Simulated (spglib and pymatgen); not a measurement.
**NbCrP structure problem**

```cif
data_Cr4Nb4P4
_chemical_formula_sum 'Nb4 Cr4 P4'
_space_group_name_H-M_alt 'Pnma'
_space_group_IT_number 62
_space_group_name_Hall '-P 2ac 2n'
_cell_length_a 6.28845
_cell_length_b 3.53608
_cell_length_c 7.42137
_cell_angle_alpha 90.000
_cell_angle_beta 90.000
_cell_angle_gamma 90.000
loop_
_atom_site_label
_atom_site_type_symbol
_atom_site_symmetry_multiplicity
_atom_site_Wyckoff_symbol
_atom_site_fract_x
_atom_site_fract_y
_atom_site_fract_z
_atom_site_occupancy
Nb1 Nb 4 c 0.03006 0.25000 0.67329 1
Cr1 Cr 4 c 0.14298 0.25000 0.06221 1
P1 P 4 c 0.26991 0.25000 0.37058 1
```

Q: List the strongest reflections for neutron radiation (λ = 1.5401 Å).

A: Simulated powder pattern, neutron, λ = 1.5401 Å (kinematic, ideal powder, no thermal factors, coherent scattering alone; the 30 strongest lines at most, above 1 %, up to 2θ = 90°):

| 2θ (°) | I/Imax (%) | hkl |
|---|---|---|
| 37.45 | 9.8 | (202) |
| 37.90 | 74 | (112) |
| 38.26 | 14 | (210) |
| 39.08 | 29 | (103) |
| 40.21 | 100 | (211) |
| 44.65 | 25 | (013) |
| 44.88 | 22 | (301) |
| 47.05 | 32 | (113) |
| 49.04 | 11 | (004) |
| 49.91 | 29 | (302) |
| 51.64 | 43 | (020) |
| 57.57 | 11 | (303) |
| 57.95 | 11 | (114) |
| 64.43 | 8.4 | (105) |
| 66.62 | 25 | (123) |
| 70.02 | 8.4 | (205) |
| 70.78 | 21 | (321) |
| 73.10 | 31 | (314) |
| 73.97 | 12 | (024) |
| 74.66 | 32 | (322) |
| 75.71 | 26 | (215) |
| 78.77 | 10 | (106) |
| 80.97 | 13 | (323) |
| 82.31 | 28 | (511) |
| 84.44 | 13 | (315) |
| 86.03 | 12 | (512) |
| 86.87 | 10 | (422) |
| 87.00 | 12 | (125) |
| 88.27 | 21 | (132) |
| 89.72 | 31 | (231) |

The structure is the DFT-relaxed one (GGA, GGA+U or r2SCAN) of Materials Project entry mp-20144. By spglib and pymatgen, symprec 0.01 Å.
